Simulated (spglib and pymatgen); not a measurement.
**NiP in Pbca**

```cif
data_Ni8P8
_chemical_formula_sum 'Ni8 P8'
_space_group_name_H-M_alt 'Pbca'
_space_group_IT_number 61
_space_group_name_Hall '-P 2ac 2ab'
_cell_length_a 4.84601
_cell_length_b 6.86208
_cell_length_c 6.00425
_cell_angle_alpha 90.000
_cell_angle_beta 90.000
_cell_angle_gamma 90.000
loop_
_atom_site_label
_atom_site_type_symbol
_atom_site_symmetry_multiplicity
_atom_site_Wyckoff_symbol
_atom_site_fract_x
_atom_site_fract_y
_atom_site_fract_z
_atom_site_occupancy
Ni1 Ni 8 c 0.48531 0.10207 0.19250 1
P1 P 8 c 0.32688 0.38837 0.05577 1
```

Q: Decompose the zone-centre vibrations into irreducible representations and say which are IR or Raman active.

A: Point group mmm, 16 atoms in the primitive cell, 48 modes. Γ = 6Ag + 6B1g + 6B2g + 6B3g + 6Au + 6B1u + 6B2u + 6B3u. Acoustic: B1u + B2u + B3u. IR active: 5B1u + 5B2u + 5B3u. Raman active: 6Ag + 6B1g + 6B2g + 6B3g. Silent: 6Au. (Labels as in phonopy's character tables, standard setting.)

The structure is the DFT-relaxed one (GGA, GGA+U or r2SCAN) of Materials Project entry mp-27844. Analysis: spglib and pymatgen, 0.01 Å.
